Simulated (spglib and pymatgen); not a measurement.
Simulated powder pattern, Fe Kα, λ = 1.93735 Å (kinematic, ideal powder, no thermal factors, no anomalous dispersion; the 14 strongest lines at most, above 1 %, up to 2θ = 90°):

| 2θ (°) | I/Imax (%) |
|---|---|
| 23.81 | 24 |
| 29.48 | 36 |
| 38.05 | 52 |
| 38.24 | 100 |
| 47.07 | 23 |
| 47.23 | 47 |
| 48.73 | 39 |
| 51.99 | 85 |
| 52.45 | 41 |
| 57.95 | 20 |
| 57.99 | 23 |
| 66.61 | 29 |
| 74.02 | 32 |
| 83.99 | 20 |

### Question
To which candidate does the pattern belong?
A. YEr4Al15, R-3m, hexagonal axes (No. 166), a = b = 6.0747 Å, c = 35.9596 Å, α = β = 90.00°, γ = 120.00°
B. Y2Si3Pd, P6₃/mmc (No. 194), a = b = 8.2266 Å, c = 7.9181 Å, α = β = 90.00°, γ = 120.00°
C. Y2(Al3Pd)3, Cmcm (No. 63), a = 13.1519 Å, b = 7.6765 Å, c = 9.3921 Å, α = β = γ = 90.00°
D. YAl3Ni, Pnma (No. 62), a = 8.1096 Å, b = 4.0271 Å, c = 10.6083 Å, α = β = γ = 90.00°

### Answer
C, Y2(Al3Pd)3, Cmcm (No. 63), a = 13.1519 Å, b = 7.6765 Å, c = 9.3921 Å, α = β = γ = 90.00°

Other candidates: YAl3Ni, DFT-relaxed, Materials Project mp-4054; Y2Si3Pd, DFT-relaxed, Materials Project mp-1207726; YEr4Al15, DFT-relaxed, Materials Project mp-979428.

Structure: Materials Project mp-1207714, relaxed with DFT. Worked out with spglib and pymatgen to 0.01 Å.
